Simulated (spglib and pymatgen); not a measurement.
Film: Tm3Ru, Pnma (No. 62), a = 7.2078 Å, b = 8.9464 Å, c = 6.1996 Å, α = β = γ = 90.00°.

Substrate: SrTiO3, Pm-3m (No. 221), a = b = c = 3.9127 Å, α = β = γ = 90.00°; face (111).

Find a small coincidence cell for low-index faces of Tm3Ru on SrTiO3 (111), and its misfit.

This is not unique; one that fits is lattice matching after Zur and McGill, cells up to 250 Å², about 3 % in length and 1 % in angle, strain as put on the film; geometry alone, chemistry at the interface ignored.

| film face | film meshes | substrate meshes | area (Å²) | side 1 (Å) | side 2 (Å) | angle (°) | strain 1 (%) | strain 2 (%) |
|---|---|---|---|---|---|---|---|---|
| (100) | none | – | – | – | – | – | – | – |
| (010) | 4 | 7 | 185.6 | 14.64 | 14.64 | 60.0 | +2.1 | +2.1 |
| (001) | none | – | – | – | – | – | – | – |
| (110) | none | – | – | – | – | – | – | – |

SrTiO3: The structure is the DFT-relaxed one (GGA, GGA+U or r2SCAN) of Materials Project entry mp-5229.

The structure is the DFT-relaxed one (GGA, GGA+U or r2SCAN) of Materials Project entry mp-1207837. By spglib and pymatgen, symprec 0.01 Å.
